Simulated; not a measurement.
**Si on Mo(100): change of the work function**

Aim: the work function of Mo(100) at several coverages of Si (hollow site), and the dipole that each adsorbate carries.

Main program and level: unnamed code; plane-wave DFT, PBE, built-in PAW.

### Step 1. Starting point

The cell holds 4 atoms: 4 Mo. Its edges and angles: a = 3.150 Å, b = 3.150 Å, c = 22.725 Å, α = 90.0°, β = 90.0°, γ = 90.0°. Vacuum lies along c.

### Step 2. The clean slab

The bare slab comes first, as the zero from which every change is counted. The two lowest layers are held at bulk places and the upper ones relax. The dipole correction removes the false field that a one-sided slab makes across the periodic vacuum, so each face gets a flat vacuum level of its own.

input.yaml

```yaml
crystal:
  lattice:
    - [3.15, 0.0, 0.0]
    - [0.0, 3.15, 0.0]
    - [0.0, 0.0, 22.725]
  atoms:
    - { symbol: Mo, position: [0.5, 0.5, 0.396039604] }
    - { symbol: Mo, position: [0.0, 0.0, 0.4653465347] }
    - { symbol: Mo, position: [0.5, 0.5, 0.5346534653] }
    - { symbol: Mo, position: [0.0, 0.0, 0.603960396] }
kpoints:
  mp_grid: { grid: [12, 12, 1] }
hamiltonian:
  xc: pbe
scf:
  occupations: { method: fermi_dirac, width: 0.1 }
  convergence: { dr2_threshold: 1.0e-08 }
efield:
  axis: 3
  dipole_correction: true
  ramp_position: 0.97
  ramp_width: 0.06
relax:
  f_tol: 0.02
  max_steps: 60
  constraints: [{ sites: [0, 1] }]
output:
  write_potential: true
  write_density: true
  volumetric_format: npy
```

Command:

```
$ dft run input.yaml --threads 4 --pin off --max-ram 16384MiB --backend cpu --events-out ev --progress --plain --runs-dir out
```

Numbers of over 12 decimals in the logs are rounded to 6 here.

The program printed:

```text
Engine: dft, aarch64-unknown-linux-gnu
Pseudopotentials: kind: paw
Pseudopotential: Mo, paw, valence charge 14, recommended cutoff 420 eV (normal), Mo.paw
Functional definition: PBE
  parameter kappa = 0.804
  parameter beta = 0.066725
  exchange = pbe_x(kappa = kappa, mu = beta*pi^2/3)
  correlation = pbe_c(beta = beta)
Crystal: 4 atoms, lattice volume = 225.489 Å³
Basis set: ecut = 420 eV, 4451 PW (Γ), exchange–correlation on 48×48×320 points (8 copies of the dense FFT grid, shifted against one another)
Bands: 34, of which v1, the nominal top of the filled ones, is band 28 counted from 1 (27 counted from 0)
Symmetry: 8 space group operations
k-points: 28 of 144
Non-local potential: Mo, projectors of the file, l = 0: 3, l = 1: 2, l = 2: 2, l = 3: 1
PAW form: soft (Blöchl's): semilocal exchange-correlation on the pseudo side does not see the compensation charge
PAW one-centre angular grid: Mo, 590 points (default); XC on 64 Gauss nodes
Initial density: superposition of atomic densities (neutral atoms: chi_scale 0, normalization atom), corrected by the library's trained network
Initial wavefunctions: pseudopotential atomic-orbital guess
Functional: x = pbe(κ = 0.804, μ = 0.219515), c = pbe(β = 0.066725)
SCF iter   1: F=—  HF=-19819.857183 eV  |F-HF|=—  |Δ(HF+E_count)|=         —  Δρ=6.46e-3  dr2=1.68e-1  ethr=1.77e-3  p=0.000 e·Å  D=5.31e-14 V/Å  ΔV_dip=-0.00 eV  dr2_dipole=4.23e-8  V_vac-E_F(+/−)=4.13/4.13 eV  ⟨swp⟩=7.9  Hψ=4534  notcnv=0
efield: sawtooth ramp at fractional position 0.9700 (set: `efield.ramp_position`, or a place that a band, a saddle search or an elastic batch's reference lends), width 0.0600; the density the first Hamiltonian is built on has a dipole p = 0.000 e·Å; the dipole correction subtracts the counter field D = 5.31e-14 V/Å, which shifts the + side's vacuum level by -0.00 eV against the − side's; the planar-averaged density in the ramp window peaks in size at 6.3e-6 e/Å³
preconditioner: auto → LDOS  [metal: Δε(μ)=0.004 eV  Ē_g=3.404 eV  σ=0.100 eV  W_gap=0.01  n_scr=42 (ndim 8)  ℏωp=12.1 eV  f_vac=0.620  D(μ)=5.04/eV (n_scr^D=18)  β→1.0]
SCF iter   2: F=—  HF=-19819.835507 eV  |F-HF|=—  |Δ(HF+E_count)|=   2.17e-2  Δρ=3.81e-3  dr2=6.65e-2  ethr=2.99e-4  p=-0.000 e·Å  D=-4.00e-6 V/Å  ΔV_dip=0.00 eV  dr2_dipole=5.03e-8  V_vac-E_F(+/−)=3.88/3.88 eV  ⟨swp⟩=2.1  Hψ=1706  notcnv=0
SCF iter   3: F=—  HF=-19819.832402 eV  |F-HF|=—  |Δ(HF+E_count)|=   3.10e-3  Δρ=9.68e-4  dr2=4.70e-3  ethr=1.19e-4  p=0.000 e·Å  D=4.44e-7 V/Å  ΔV_dip=-0.00 eV  dr2_dipole=8.26e-9  V_vac-E_F(+/−)=3.92/3.92 eV  ⟨swp⟩=2.0  Hψ=1362  notcnv=0
SCF iter   4: F=—  HF=-19819.832390 eV  |F-HF|=—  |Δ(HF+E_count)|=   1.28e-5  Δρ=2.83e-4  dr2=4.47e-4  ethr=8.39e-6  p=0.000 e·Å  D=1.14e-6 V/Å  ΔV_dip=-0.00 eV  dr2_dipole=1.89e-12  V_vac-E_F(+/−)=3.88/3.88 eV  ⟨swp⟩=2.2  Hψ=1282  notcnv=0
SCF iter   5: F=—  HF=-19819.832356 eV  |F-HF|=—  |Δ(HF+E_count)|=   3.39e-5  Δρ=7.75e-5  dr2=1.80e-5  ethr=7.98e-7  p=0.000 e·Å  D=1.07e-6 V/Å  ΔV_dip=-0.00 eV  dr2_dipole=2.30e-11  V_vac-E_F(+/−)=3.87/3.87 eV  ⟨swp⟩=2.6  Hψ=1580  notcnv=0
SCF iter   6: F=—  HF=-19819.832363 eV  |F-HF|=—  |Δ(HF+E_count)|=   7.48e-6  Δρ=2.58e-5  dr2=3.87e-6  ethr=3.22e-8  p=0.000 e·Å  D=6.49e-7 V/Å  ΔV_dip=-0.00 eV  dr2_dipole=3.10e-11  V_vac-E_F(+/−)=3.87/3.87 eV  ⟨swp⟩=2.8  Hψ=1817  notcnv=0
SCF iter   7: F=—  HF=-19819.832426 eV  |F-HF|=—  |Δ(HF+E_count)|=   6.27e-5  Δρ=7.78e-6  dr2=1.65e-7  ethr=6.91e-9  p=0.000 e·Å  D=3.86e-7 V/Å  ΔV_dip=-0.00 eV  dr2_dipole=2.72e-12  V_vac-E_F(+/−)=3.87/3.87 eV  ⟨swp⟩=2.1  Hψ=1328  notcnv=0
SCF iter   8: F=—  HF=-19819.832426 eV  |F-HF|=—  |Δ(HF+E_count)|=   2.54e-7  Δρ=2.79e-6  dr2=1.63e-8  ethr=2.94e-10  p=0.000 e·Å  D=2.09e-7 V/Å  ΔV_dip=-0.00 eV  dr2_dipole=4.63e-13  V_vac-E_F(+/−)=3.87/3.87 eV  ⟨swp⟩=2.8  Hψ=1941  notcnv=0
SCF iter   9: F=-19819.832426 eV  HF=-19819.832426 eV  |F-HF|=1.78e-9  |Δ(HF+E_count)|=   7.14e-8  Δρ=7.77e-7  dr2=2.00e-9  ethr=1.79e-11  p=0.000 e·Å  D=7.87e-8 V/Å  ΔV_dip=-0.00 eV  dr2_dipole=1.30e-14  V_vac-E_F(+/−)=3.87/3.87 eV  ⟨swp⟩=10.3  Hψ=6762  notcnv=0
SCF 1 converged in 9 iterations: F = -19819.832426 eV  dr2 = 2.00e-9
  greatest PAW one-centre occupation: 0.998 electrons in one spin orbital (limit 2), on the Mo atom at site 3 (counted from 0), in its partial waves of l = 0
relax step   1: F+E_penalty+E_count = -19819.83242618 eV  Δ(F+E_penalty+E_count) = +0.000e0 eV  max|allowed force component| = 1.563e0 eV/Å  Δτ_max = 0.0000 Å  (9 SCF iters, accepted)
Initial density: handed on by an earlier stage of this run
Initial wavefunctions: those handed on with the density
iter 1 solved again at ethr=1.37e-3 eV; its pass at ethr=3.10e-3 eV (dr2=7.67e-1 eV) is discarded
SCF iter   1: F=—  HF=-19819.972387 eV  |F-HF|=—  |Δ(HF+E_count)|=         —  Δρ=1.17e-2  dr2=8.97e-1  ethr=1.37e-3  p=0.000 e·Å  D=2.00e-6 V/Å  ΔV_dip=-0.00 eV  dr2_dipole=1.48e-1  V_vac-E_F(+/−)=3.95/3.95 eV  ⟨swp⟩=1.7  Hψ=3994  notcnv=0
efield: sawtooth ramp at fractional position 0.9700 (set: `efield.ramp_position`, or a place that a band, a saddle search or an elastic batch's reference lends), width 0.0600; the density the first Hamiltonian is built on has a dipole p = 0.000 e·Å; the dipole correction subtracts the counter field D = 2.00e-6 V/Å, which shifts the + side's vacuum level by -0.00 eV against the − side's; the planar-averaged density in the ramp window peaks in size at 3.6e-6 e/Å³
preconditioner: auto → LDOS  [metal: Δε(μ)=0.032 eV  Ē_g=3.589 eV  σ=0.100 eV  W_gap=0.08  n_scr=42 (ndim 8)  ℏωp=12.1 eV  f_vac=0.627  D(μ)=4.75/eV (n_scr^D=14)  β→1.0]
SCF iter   2: F=—  HF=-19819.959709 eV  |F-HF|=—  |Δ(HF+E_count)|=   1.27e-2  Δρ=6.99e-3  dr2=2.69e-1  ethr=1.37e-3  p=0.002 e·Å  D=1.33e-3 V/Å  ΔV_dip=-0.03 eV  dr2_dipole=5.55e-5  V_vac-E_F(+/−)=3.83/3.86 eV  ⟨swp⟩=2.6  Hψ=1633  notcnv=0
SCF iter   3: F=—  HF=-19819.938875 eV  |F-HF|=—  |Δ(HF+E_count)|=   2.08e-2  Δρ=3.48e-3  dr2=6.96e-2  ethr=4.81e-4  p=-0.001 e·Å  D=-5.15e-4 V/Å  ΔV_dip=0.01 eV  dr2_dipole=7.95e-4  V_vac-E_F(+/−)=3.89/3.88 eV  ⟨swp⟩=2.3  Hψ=1716  notcnv=0
SCF iter   4: F=—  HF=-19819.932358 eV  |F-HF|=—  |Δ(HF+E_count)|=   6.52e-3  Δρ=5.12e-4  dr2=1.23e-3  ethr=1.24e-4  p=-0.001 e·Å  D=-4.45e-4 V/Å  ΔV_dip=0.01 eV  dr2_dipole=5.08e-6  V_vac-E_F(+/−)=3.88/3.87 eV  ⟨swp⟩=2.0  Hψ=1281  notcnv=0
SCF iter   5: F=—  HF=-19819.932189 eV  |F-HF|=—  |Δ(HF+E_count)|=   1.69e-4  Δρ=2.46e-4  dr2=3.81e-4  ethr=2.19e-6  p=-0.000 e·Å  D=-3.42e-4 V/Å  ΔV_dip=0.01 eV  dr2_dipole=1.77e-5  V_vac-E_F(+/−)=3.88/3.87 eV  ⟨swp⟩=2.1  Hψ=1355  notcnv=0
[...]
SCF iter   4: F=—  HF=-19819.995783 eV  |F-HF|=—  |Δ(HF+E_count)|=   8.35e-4  Δρ=1.70e-4  dr2=7.94e-5  ethr=1.71e-5  p=0.002 e·Å  D=1.50e-3 V/Å  ΔV_dip=-0.03 eV  dr2_dipole=3.57e-8  V_vac-E_F(+/−)=3.83/3.87 eV  ⟨swp⟩=2.1  Hψ=1234  notcnv=0
SCF iter   5: F=—  HF=-19819.995790 eV  |F-HF|=—  |Δ(HF+E_count)|=   7.81e-6  Δρ=6.33e-5  dr2=2.25e-5  ethr=1.42e-7  p=0.002 e·Å  D=1.35e-3 V/Å  ΔV_dip=-0.03 eV  dr2_dipole=2.56e-6  V_vac-E_F(+/−)=3.83/3.86 eV  ⟨swp⟩=2.6  Hψ=1573  notcnv=0
SCF iter   6: F=—  HF=-19819.995792 eV  |F-HF|=—  |Δ(HF+E_count)|=   1.58e-6  Δρ=2.10e-5  dr2=1.94e-6  ethr=4.01e-8  p=0.002 e·Å  D=1.32e-3 V/Å  ΔV_dip=-0.03 eV  dr2_dipole=1.27e-7  V_vac-E_F(+/−)=3.83/3.86 eV  ⟨swp⟩=2.1  Hψ=1228  notcnv=0
SCF iter   7: F=—  HF=-19819.995852 eV  |F-HF|=—  |Δ(HF+E_count)|=   6.03e-5  Δρ=5.32e-6  dr2=1.22e-7  ethr=3.46e-9  p=0.002 e·Å  D=1.32e-3 V/Å  ΔV_dip=-0.03 eV  dr2_dipole=4.36e-9  V_vac-E_F(+/−)=3.83/3.86 eV  ⟨swp⟩=2.4  Hψ=1589  notcnv=0
SCF iter   8: F=—  HF=-19819.995852 eV  |F-HF|=—  |Δ(HF+E_count)|=   1.00e-7  Δρ=1.60e-6  dr2=1.75e-8  ethr=2.18e-10  p=0.002 e·Å  D=1.31e-3 V/Å  ΔV_dip=-0.03 eV  dr2_dipole=3.63e-9  V_vac-E_F(+/−)=3.83/3.86 eV  ⟨swp⟩=2.8  Hψ=1764  notcnv=0
SCF iter   9: F=-19819.995852 eV  HF=-19819.995852 eV  |F-HF|=9.71e-10  |Δ(HF+E_count)|=   8.04e-9  Δρ=5.20e-7  dr2=1.68e-9  ethr=1.79e-11  p=0.002 e·Å  D=1.32e-3 V/Å  ΔV_dip=-0.03 eV  dr2_dipole=8.97e-13  V_vac-E_F(+/−)=3.83/3.86 eV  ⟨swp⟩=9.5  Hψ=6427  notcnv=0
SCF 3 converged in 9 iterations: F = -19819.995852 eV  dr2 = 1.68e-9
relax step   3: F+E_penalty+E_count = -19819.99585247 eV  Δ(F+E_penalty+E_count) = -6.360e-2 eV  max|allowed force component| = 3.074e-2 eV/Å  Δτ_max = 0.0603 Å  (9 SCF iters, accepted)
SCF iter   1: F=—  HF=-19819.996165 eV  |F-HF|=—  |Δ(HF+E_count)|=         —  Δρ=8.57e-4  dr2=8.98e-3  ethr=9.06e-5  p=0.002 e·Å  D=1.32e-3 V/Å  ΔV_dip=-0.03 eV  dr2_dipole=1.81e-3  V_vac-E_F(+/−)=3.83/3.86 eV  ⟨swp⟩=1.9  Hψ=1536  notcnv=0
efield: sawtooth ramp at fractional position 0.9700 (set: `efield.ramp_position`, or a place that a band, a saddle search or an elastic batch's reference lends), width 0.0600; the density the first Hamiltonian is built on has a dipole p = 0.002 e·Å; the dipole correction subtracts the counter field D = 1.32e-3 V/Å, which shifts the + side's vacuum level by -0.03 eV against the − side's; the planar-averaged density in the ramp window peaks in size at 1.1e-6 e/Å³
preconditioner: auto → LDOS  [metal: Δε(μ)=0.033 eV  Ē_g=3.506 eV  σ=0.100 eV  W_gap=0.08  n_scr=42 (ndim 8)  ℏωp=12.1 eV  f_vac=0.625  D(μ)=4.83/eV (n_scr^D=14)  β→1.0]
SCF iter   2: F=—  HF=-19819.996021 eV  |F-HF|=—  |Δ(HF+E_count)|=   1.44e-4  Δρ=5.39e-4  dr2=2.47e-3  ethr=1.60e-5  p=0.001 e·Å  D=1.04e-3 V/Å  ΔV_dip=-0.02 eV  dr2_dipole=2.34e-5  V_vac-E_F(+/−)=3.84/3.86 eV  ⟨swp⟩=1.2  Hψ=1182  notcnv=0
SCF iter   3: F=—  HF=-19819.995899 eV  |F-HF|=—  |Δ(HF+E_count)|=   1.22e-4  Δρ=2.39e-4  dr2=4.91e-4  ethr=4.40e-6  p=0.002 e·Å  D=1.20e-3 V/Å  ΔV_dip=-0.03 eV  dr2_dipole=2.95e-5  V_vac-E_F(+/−)=3.83/3.86 eV  ⟨swp⟩=2.0  Hψ=1265  notcnv=0
SCF iter   4: F=—  HF=-19819.995857 eV  |F-HF|=—  |Δ(HF+E_count)|=   4.24e-5  Δρ=3.09e-5  dr2=3.13e-6  ethr=8.78e-7  p=0.002 e·Å  D=1.22e-3 V/Å  ΔV_dip=-0.03 eV  dr2_dipole=6.45e-9  V_vac-E_F(+/−)=3.83/3.86 eV  ⟨swp⟩=2.3  Hψ=1244  notcnv=0
SCF iter   5: F=—  HF=-19819.995925 eV  |F-HF|=—  |Δ(HF+E_count)|=   6.88e-5  Δρ=1.41e-5  dr2=1.17e-6  ethr=5.58e-9  p=0.002 e·Å  D=1.24e-3 V/Å  ΔV_dip=-0.03 eV  dr2_dipole=4.04e-8  V_vac-E_F(+/−)=3.83/3.86 eV  ⟨swp⟩=3.4  Hψ=1792  notcnv=0
SCF iter   6: F=—  HF=-19819.995926 eV  |F-HF|=—  |Δ(HF+E_count)|=   2.80e-7  Δρ=5.13e-6  dr2=1.86e-7  ethr=2.09e-9  p=0.002 e·Å  D=1.28e-3 V/Å  ΔV_dip=-0.03 eV  dr2_dipole=5.71e-10  V_vac-E_F(+/−)=3.83/3.86 eV  ⟨swp⟩=2.1  Hψ=1172  notcnv=0
SCF iter   7: F=—  HF=-19819.995926 eV  |F-HF|=—  |Δ(HF+E_count)|=   5.30e-8  Δρ=1.57e-6  dr2=1.27e-8  ethr=3.32e-10  p=0.002 e·Å  D=1.30e-3 V/Å  ΔV_dip=-0.03 eV  dr2_dipole=2.23e-9  V_vac-E_F(+/−)=3.83/3.86 eV  ⟨swp⟩=2.1  Hψ=1377  notcnv=0
SCF iter   8: F=-19819.995926 eV  HF=-19819.995926 eV  |F-HF|=1.34e-9  |Δ(HF+E_count)|=   1.53e-8  Δρ=7.40e-7  dr2=3.55e-9  ethr=1.79e-11  p=0.002 e·Å  D=1.31e-3 V/Å  ΔV_dip=-0.03 eV  dr2_dipole=4.23e-10  V_vac-E_F(+/−)=3.83/3.86 eV  ⟨swp⟩=9.5  Hψ=6468  notcnv=0
SCF 4 converged in 8 iterations: F = -19819.995926 eV  dr2 = 3.55e-9
relax step   4: F+E_penalty+E_count = -19819.99592565 eV  Δ(F+E_penalty+E_count) = -7.318e-5 eV  max|allowed force component| = 1.546e-2 eV/Å  Δτ_max = 0.0082 Å  (8 SCF iters, accepted)
NSCF: frozen V_eff on 28 k-points
the band table was solved once a step of the walk had ended and its energy, with any forces and stress, was formed, with the checks that follow a solve (4367 applications of the Hamiltonian). They found nothing against the state; the energy, forces and stress were not computed again (output.eigenvalues in the input reference)
WARN: The output density's exchange-correlation potential varies sharply where the density is thin. Do not read a vacuum level from v_tot or v_xc, or from such a field of the output density. On a cell that repeats whose density bears no net charge and no dipole along the vacuum's axis use v_es (v_loc + v_h of the components); under efield.dipole_correction with no amplitude use v_es + v_field, which holds any externa [...]
SCF converged after 8 iterations
Free energy (F): -19819.995926 eV
Harris-Foulkes:  -19819.995926 eV  (|F-HF|=1.34e-9)
Internal energy: -19819.831584 eV  (E = F + TS)
E sigma→0 (E₀):  -19819.913755 eV
Entropy (-TS):   -0.164342 eV (-41.086 meV/atom)
Fermi energy:    3.091665 eV
Dipole field:    D = 0.001336 V/Å  (p = 0.001665 e·Å, saw-weighted, corrected)
Work function:   Φ+ = 3.8304 eV   Φ− = 3.8607 eV
Levels:          The Fermi level and band energies are counted from a zero that moves with the ramp; work functions are not
--- Per-component energies (eV) ---
  E_band       = -1200.370314
  E_kinetic    = 1757.431237
  E_local      = -61048.384503  (includes V_loc(G=0)·N_el)
  E_nonlocal   = 576.034451
  E_hartree    = 29500.156884
  E_xc         = -728.348904
  E_vxc        = -908.366798  (∫ρ·V_xc dr)
  E_paw        = -12806.173053  (= ΣΔE_a)
  E_vpaw       = -577.392229  (= ΣTr[D̂ρ^β])
  E_aug_tail   = 0.000173  (compensation charges beyond the density's cutoff)
  E_efield     = 0.000001  (sawtooth field / dipole correction)
  E_vefield    = 0.001109  (∫n·V_field dr)
  E_ewald      = 22929.452132
  E_smearing   = -0.164342  (= −TS)
  E_closure    = -0.000000  (closes the sum)
  Σ components = -19819.995926   (vs F -19819.995926, Δ=0.00e0)
--- Forces (eV/Å), atoms counted from 1 ---
  atom   1  Mo     0.00000000     0.00000000     1.65152032
  atom   2  Mo    -0.00000000    -0.00000000    -1.62582730
  atom   3  Mo    -0.00000000     0.00000000    -0.01546452
  atom   4  Mo    -0.00000000    -0.00000000    -0.01025982
  max |Σ_I F_I| component: 3.13e-5 eV/Å
--- Band table (eV; the first three rows and the last of 28) ---
  k-point 0: bands = [... 24 lower, 2.2590, 2.3854, 2.7744, 2.7744, 2.9609, 3.1738, 3.5683, 4.0581, ... 2 higher]
  k-point 1: bands = [... 24 lower, 2.1366, 2.5640, 2.6745, 2.8675, 3.0661, 3.2840, 3.3118, 4.2016, ... 2 higher]
  k-point 2: bands = [... 24 lower, 1.7856, 2.4339, 2.6427, 2.8755, 3.0846, 3.3152, 3.7837, 4.2707, ... 2 higher]
  k-point 27: bands = [... 24 lower, 2.0985, 2.0985, 4.6522, 4.7294, 4.7294, 4.7682, 5.2975, 5.5297, ... 2 higher]
--- Relaxed structure (4 steps of the walk, 4 accepted, 0 SCFs on fresh bases) ---
  F+E_penalty+E_count = -19819.99592565 eV   max|allowed force component| = 1.546e-2 eV/Å
  atoms:
    - { symbol: Mo, position: [0.500000, 0.500000, 0.396039604] }
    - { symbol: Mo, position: [0.0, 0.0, 0.4653465347] }
    - { symbol: Mo, position: [0.500000, 0.500000, 0.537601] }
    - { symbol: Mo, position: [-7.781659398498363e-18, 0, 0.598409] }
```

It took 21 s on 4 threads of Arm Neoverse V1, shared host; peak memory 0.56 GiB; 79 s of CPU time.

Step by step:

| step | energy less that of the first step (eV) | largest force component (eV/Å) |
| --- | --- | --- |
| 1 | 0.0000 | 1.5631 |
| 2 | -0.0998 | 1.2124 |
| 3 | -0.1634 | 0.0307 |
| 4 | -0.1635 | 0.0155 |

Forces are held to the 8 operations that the run works with; a distortion that breaks them can't arise in this run.

The atoms that moved most (Å):

| atom | dx | dy | dz | length |
| --- | --- | --- | --- | --- |
| Mo4 | 0.000 | 0.000 | -0.126 | 0.126 |
| Mo3 | 0.000 | 0.000 | 0.067 | 0.067 |

Final coordinates:

```xyz
4
Lattice="3.1500 0.0000 0.0000 0.0000 3.1500 0.0000 0.0000 0.0000 22.7250" Properties=species:S:1:pos:R:3
Mo    1.5750    1.5750    9.0000
Mo    0.0000    0.0000   10.5750
Mo    1.5750    1.5750   12.2170
Mo    0.0000    0.0000   13.5988
```

This step gave:

```
energy at zero smearing        : -19819.9138 eV
work function, upper face      : 3.830 eV
work function, lower face      : 3.861 eV
dipole along the normal        : 0.001665 e·Å
step between the vacuum levels : -0.03036 eV
```

Running mean over 1.575 Å of the planar mean; the ramp of the sawtooth is left out. Table of electron's electrostatic potential energy less the Fermi level by z:

z (Å), electron's electrostatic potential energy less the Fermi level (eV) and a bar from the least value:
```
        3        3.9 ##############################
        4        3.9 ##############################
        5        3.9 ##############################
        6        3.8 ##############################
        7        3.1 #############################
        8       -2.5 ####################
        9      -11.4 #####
       10      -12.3 ####
       11      -12.1 ####
       12      -12.7 ###
       13      -14.4 
       14       -9.2 #########
       15        1.1 #########################
       16        3.5 #############################
       17        3.8 ##############################
       18        3.8 ##############################
       19        3.8 ##############################
```

The relaxation took 4 steps and lowered the energy by 0.16 eV; the largest force on the free atoms ends at 0.015 eV/Å.

The work function of the upper face is 3.83 eV.

[end of part 1 of 4]

[Logs are printed without paths, hosts, clocks, repeated set-up lines and the standing remarks that a program may print on its own settings, such as how far it seeks lower states.]

[Hosts, paths, dates, database ids (printed as entryN), source tags and the programs' standing remarks are cut or masked in the printed files.]

[Maps of the electrostatic potential energy from the program leave out the sawtooth potential of an applied field or a dipole correction, so their vacuum need not be flat; planar profiles and work functions include it.]
